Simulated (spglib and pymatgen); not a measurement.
Simulated powder pattern, Cu Kα1, λ = 1.54056 Å (kinematic, ideal powder, no thermal factors, no anomalous dispersion; the 14 strongest lines at most, above 1 %, up to 2θ = 90°):

| 2θ (°) | I/Imax (%) |
|---|---|
| 28.10 | 27 |
| 28.10 | 22 |
| 28.45 | 33 |
| 28.49 | 30 |
| 30.13 | 19 |
| 30.15 | 33 |
| 32.25 | 26 |
| 33.14 | 100 |
| 33.29 | 100 |
| 34.58 | 21 |
| 37.86 | 48 |
| 37.89 | 51 |
| 44.04 | 36 |
| 44.16 | 40 |

Question: To which candidate does the pattern belong?
A) LaAs2, Cc (No. 9), a = 12.9708 Å, b = 14.5497 Å, c = 9.1510 Å, α = γ = 90.00°, β = 134.82°
B) La2S3, Pnma (No. 62), a = 7.6278 Å, b = 4.1583 Å, c = 15.8954 Å, α = β = γ = 90.00°
C) La2Ir7, R-3m, hexagonal axes (No. 166), a = b = 5.4294 Å, c = 39.5287 Å, α = β = 90.00°, γ = 120.00°
D) La2Co7, R-3m, hexagonal axes (No. 166), a = b = 5.0314 Å, c = 37.1332 Å, α = β = 90.00°, γ = 120.00°

Answer: A, LaAs2, Cc (No. 9), a = 12.9708 Å, b = 14.5497 Å, c = 9.1510 Å, α = γ = 90.00°, β = 134.82°

Other candidates: La2S3, DFT-relaxed, Materials Project mp-7475; La2Co7, DFT-relaxed, Materials Project mp-1189382; La2Ir7, DFT-relaxed, Materials Project mp-1190236.

Coordinates from mp-29815 of the Materials Project (computed, not measured). Worked out with spglib and pymatgen to 0.01 Å.
